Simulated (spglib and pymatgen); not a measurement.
Space group P-62m (No. 189); a = 7.4946 Å, b = 7.4946 Å, c = 4.6581 Å, α = 90.00°, β = 90.00°, γ = 120.00°

| atom | site | symmetry | x | y | z |
|---|---|---|---|---|---|
| Dy | 3f | m2m | 0.0000 | 0.5663 | 0.0000 |
| Mg | 3g | m2m | 0.7577 | 0.7577 | 0.5000 |
| In | 2d | -6.. | 0.3333 | 0.6667 | 0.5000 |
| In | 1a | -62m | 0.0000 | 0.0000 | 0.0000 |

Problem. List all atoms of the conventional cell.

Solution. 9 atoms, in fractional coordinates:

```csv
atom,x,y,z
Dy,0.0000,0.5663,0.0000
Dy,0.4337,0.4337,0.0000
Dy,0.5663,0.0000,0.0000
Mg,0.0000,0.2423,0.5000
Mg,0.2423,0.0000,0.5000
Mg,0.7577,0.7577,0.5000
In,0.3333,0.6667,0.5000
In,0.6667,0.3333,0.5000
In,0.0000,0.0000,0.0000
```

Structure: Materials Project mp-20573, relaxed with DFT. Analysis: spglib and pymatgen, 0.01 Å.
